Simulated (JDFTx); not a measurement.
An input for a modified build of JDFTx (Co(100), linear PCM (GLSSA13), water, 1 M NaF; bohr, hartree) and the course of its log:

```
lattice \
  4.6946188891 0.0000000000 0.0000000000 \
  0.0000000000 4.6946188891 0.0000000000 \
  0.0000000000 0.0000000000 43.4637008664
coords-type Lattice
ion Co 0.0000000000 0.0000000000 -0.1527526090 0
ion Co 0.5000000000 0.5000000000 -0.0763763040 0
ion Co 0.0000000000 0.0000000000 0.0000000000 0
ion Co 0.5000000000 0.5000000000 0.0763763040 0
ion Co 0.0000000000 0.0000000000 0.1527526090 0
ion-species pseudo/co_pbe_v1.2.upf
elec-cutoff 20 100
elec-ex-corr gga-PBE
coulomb-interaction Slab 001
coulomb-truncation-embed 0 0 0
kpoint-folding 10 10 1
elec-smearing Fermi 0.004
elec-n-bands 54
spintype z-spin
elec-initial-magnetization 8.5 no
initial-magnetic-moments Co 1.7 1.7 1.7 1.7 1.7
elec-initial-charge -0.0616
electronic-scf nIterations 100 energyDiffThreshold 1e-08 mixFraction 0.3
fluid LinearPCM
pcm-variant GLSSA13
fluid-solvent H2O
fluid-cation Na+ 1
fluid-anion F- 1
fluid-minimize nIterations 400 knormThreshold 1e-11
wavefunction read f0.wfns
elec-initial-eigenvals f0.eigenvals
fluid-initial-state f0.fluidState
dump-name f0_q0.$VAR
dump End State Ecomponents EigStats BandEigs Forces ElecDensity IonicPositions Fillings Kpoints Dtot FluidDebug BoundCharge FluidDensity
```

```
[one cycle in 5 is shown, and the last three; fluid-solver lines are left out]
	FillingsUpdate:  mu: -0.243480265  nElectrons: 84.938400  magneticMoment: [ Abs: 9.62208  Tot: +8.85210 ]
SCF: Cycle:  0   F: -741.657788538699492   dF: +1.762e+00   |Residual|: 5.990e-01   |deigs|: 2.544e-03
	FillingsUpdate:  mu: -0.210377407  nElectrons: 84.938400  magneticMoment: [ Abs: 9.46661  Tot: +8.79571 ]
SCF: Cycle:  5   F: -743.394710589212082   dF: -3.068e-03   |Residual|: 1.295e-01   |deigs|: 5.529e-03
	FillingsUpdate:  mu: -0.180220060  nElectrons: 84.938400  magneticMoment: [ Abs: 9.57346  Tot: +8.81681 ]
SCF: Cycle: 10   F: -743.421266977892515   dF: -3.584e-04   |Residual|: 5.521e-03   |deigs|: 5.329e-03
	FillingsUpdate:  mu: -0.172171380  nElectrons: 84.938400  magneticMoment: [ Abs: 9.60582  Tot: +8.83091 ]
SCF: Cycle: 15   F: -743.421466690528746   dF: -2.908e-05   |Residual|: 2.095e-03   |deigs|: 5.282e-04
	FillingsUpdate:  mu: -0.173881001  nElectrons: 84.938400  magneticMoment: [ Abs: 9.60252  Tot: +8.84025 ]
SCF: Cycle: 20   F: -743.421480087361374   dF: -3.034e-06   |Residual|: 4.669e-04   |deigs|: 8.526e-04
	FillingsUpdate:  mu: -0.173280232  nElectrons: 84.938400  magneticMoment: [ Abs: 9.60190  Tot: +8.84235 ]
SCF: Cycle: 25   F: -743.421481811351441   dF: +8.235e-07   |Residual|: 6.527e-04   |deigs|: 1.922e-04
	FillingsUpdate:  mu: -0.173537681  nElectrons: 84.938400  magneticMoment: [ Abs: 9.60122  Tot: +8.84154 ]
SCF: Cycle: 30   F: -743.421482847266248   dF: +9.228e-08   |Residual|: 3.198e-04   |deigs|: 2.026e-04
	FillingsUpdate:  mu: -0.173497524  nElectrons: 84.938400  magneticMoment: [ Abs: 9.60129  Tot: +8.84117 ]
SCF: Cycle: 35   F: -743.421482995584711   dF: -1.330e-08   |Residual|: 3.313e-05   |deigs|: 9.137e-05
	FillingsUpdate:  mu: -0.173480376  nElectrons: 84.938400  magneticMoment: [ Abs: 9.60132  Tot: +8.84108 ]
SCF: Cycle: 40   F: -743.421482995199995   dF: -5.802e-08   |Residual|: 4.039e-05   |deigs|: 2.694e-05
	FillingsUpdate:  mu: -0.173497608  nElectrons: 84.938400  magneticMoment: [ Abs: 9.60132  Tot: +8.84109 ]
SCF: Cycle: 45   F: -743.421482999240766   dF: -3.447e-08   |Residual|: 2.044e-05   |deigs|: 2.564e-05
	FillingsUpdate:  mu: -0.173490099  nElectrons: 84.938400  magneticMoment: [ Abs: 9.60132  Tot: +8.84108 ]
SCF: Cycle: 50   F: -743.421482998440524   dF: -6.139e-08   |Residual|: 2.742e-05   |deigs|: 1.028e-05
	FillingsUpdate:  mu: -0.173497426  nElectrons: 84.938400  magneticMoment: [ Abs: 9.60132  Tot: +8.84108 ]
SCF: Cycle: 55   F: -743.421482997172575   dF: -8.657e-08   |Residual|: 2.970e-05   |deigs|: 1.719e-05
	FillingsUpdate:  mu: -0.173491766  nElectrons: 84.938400  magneticMoment: [ Abs: 9.60132  Tot: +8.84108 ]
SCF: Cycle: 60   F: -743.421482997197700   dF: -5.274e-08   |Residual|: 3.050e-05   |deigs|: 2.340e-05
	FillingsUpdate:  mu: -0.173487357  nElectrons: 84.938400  magneticMoment: [ Abs: 9.60132  Tot: +8.84108 ]
SCF: Cycle: 65   F: -743.421482999734963   dF: -3.024e-08   |Residual|: 1.025e-05   |deigs|: 2.179e-05
	FillingsUpdate:  mu: -0.173486208  nElectrons: 84.938400  magneticMoment: [ Abs: 9.60132  Tot: +8.84108 ]
SCF: Cycle: 70   F: -743.421482996715667   dF: -1.162e-08   |Residual|: 3.060e-05   |deigs|: 1.407e-05
	FillingsUpdate:  mu: -0.173481055  nElectrons: 84.938400  magneticMoment: [ Abs: 9.60132  Tot: +8.84108 ]
SCF: Cycle: 75   F: -743.421482907953759   dF: +8.510e-08   |Residual|: 1.286e-04   |deigs|: 1.744e-05
	FillingsUpdate:  mu: -0.173496314  nElectrons: 84.938400  magneticMoment: [ Abs: 9.60132  Tot: +8.84108 ]
SCF: Cycle: 80   F: -743.421482993651807   dF: -7.505e-08   |Residual|: 4.504e-05   |deigs|: 1.571e-05
	FillingsUpdate:  mu: -0.173484450  nElectrons: 84.938400  magneticMoment: [ Abs: 9.60132  Tot: +8.84108 ]
SCF: Cycle: 85   F: -743.421482947837603   dF: +4.863e-08   |Residual|: 9.848e-05   |deigs|: 1.271e-05
	FillingsUpdate:  mu: -0.173496764  nElectrons: 84.938400  magneticMoment: [ Abs: 9.60132  Tot: +8.84108 ]
SCF: Cycle: 90   F: -743.421482988907201   dF: -2.909e-08   |Residual|: 5.747e-05   |deigs|: 1.355e-05
	FillingsUpdate:  mu: -0.173495691  nElectrons: 84.938400  magneticMoment: [ Abs: 9.60132  Tot: +8.84108 ]
SCF: Cycle: 95   F: -743.421482993659083   dF: -6.493e-08   |Residual|: 4.408e-05   |deigs|: 1.560e-05
	FillingsUpdate:  mu: -0.173495038  nElectrons: 84.938400  magneticMoment: [ Abs: 9.60132  Tot: +8.84108 ]
SCF: Cycle: 97   F: -743.421482992649089   dF: -7.818e-08   |Residual|: 4.724e-05   |deigs|: 1.624e-05
	FillingsUpdate:  mu: -0.173478872  nElectrons: 84.938400  magneticMoment: [ Abs: 9.60132  Tot: +8.84108 ]
SCF: Cycle: 98   F: -743.421482891725191   dF: +1.009e-07   |Residual|: 1.479e-04   |deigs|: 1.732e-05
	FillingsUpdate:  mu: -0.173495793  nElectrons: 84.938400  magneticMoment: [ Abs: 9.60132  Tot: +8.84108 ]
SCF: Cycle: 99   F: -743.421482992740721   dF: -1.010e-07   |Residual|: 4.674e-05   |deigs|: 1.795e-05
SCF: None of the convergence criteria satisfied after 100 iterations.
IonicMinimize: Iter:   0  F: -743.421482992740721  |grad|_K:  0.000e+00
IonicMinimize: Converged (|grad|_K<1.000000e-04).
```

This run gave no converged result. The loop ran out of cycles short of its threshold. It has stalled and not diverged: the last ten energies span 5e-07 Ha, so the total is near its end, but levels, forces and charges aren't shown converged.
